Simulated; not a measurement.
Species: CF3I, charge 0, singlet. CF3I (trifluoro(iodo)methane, SMILES FC(F)(F)I).
B3LYP-D3(BJ)/def2-TZVP minimum from the program:
```xyz
5

F     -1.6786     1.1792    -0.2968
C     -1.1865    -0.0386    -0.0734
F     -1.7079    -0.5035     1.0611
F     -1.5652    -0.8368    -1.0707
I      0.9752     0.0317     0.0603
```

Atomisation energy term by term, kcal/mol (programs: the program). UHF or UKS for unpaired electrons; spin-orbit terms are left out. Cores are frozen in correlated methods (noble-gas shells, and filled d and f shells in the p block). Past Kr the def2 sets carry scalar-relativistic core potentials. CBS(X,Y): correlation extrapolated as X^-3, Hartree-Fock from the larger set. A bracket is a step between two methods taken in the basis named. Spin-orbit terms, left out, reach several kcal/mol for Br and I, and more for heavier atoms.

| term | basis | kcal/mol |
|---|---|---|
| Hartree-Fock | def2-QZVPP | 248.46 |
| CCSD correlation | CBS(def2-TZVPP,def2-QZVPP) | 141.30 |
| (T) | CBS(def2-TZVPP,def2-QZVPP) | 14.73 |
| CCSDT(Q) - CCSD(T) | def2-SVP | 0.81 |
| sum: De |  | 405.3 |
